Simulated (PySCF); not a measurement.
Gas-phase reaction: 2 InCl3 + H2 → 2 InCl2 + 2 HCl

Method: PySCF energies plus ideal-gas RRHO corrections (1 bar). † marks an energy on the PBE0/def2-TZVP geometry and frequencies. MP2 freezes the core. Open shells (unrestricted): InCl2 (multiplicity 2); the rest are closed-shell singlets. In: scalar-relativistic def2 core potential, no spin-orbit coupling. InCl2: computed as isolated molecules; such fragments, hydroxides, amides, oligomers or adducts are transient or little studied in the gas. MP2 isn't extrapolated to the basis-set limit.

```tsv
level	ΔH°(298 K), kJ
BLYP/def2-TZVP†	?
M06-2X/def2-TZVP†	293
MP2/def2-TZVPP†	?
PBE/def2-TZVP†	251
PBE0/def2-QZVP†	?
r2SCAN/def2-TZVP†	277
LDA/def2-TZVP†	282
```

Task: Fill in the missing entries.

Result: 
- BLYP/def2-TZVP†, ΔH°(298 K), kJ: 225
- MP2/def2-TZVPP†, ΔH°(298 K), kJ: 308
- PBE0/def2-QZVP†, ΔH°(298 K), kJ: 263
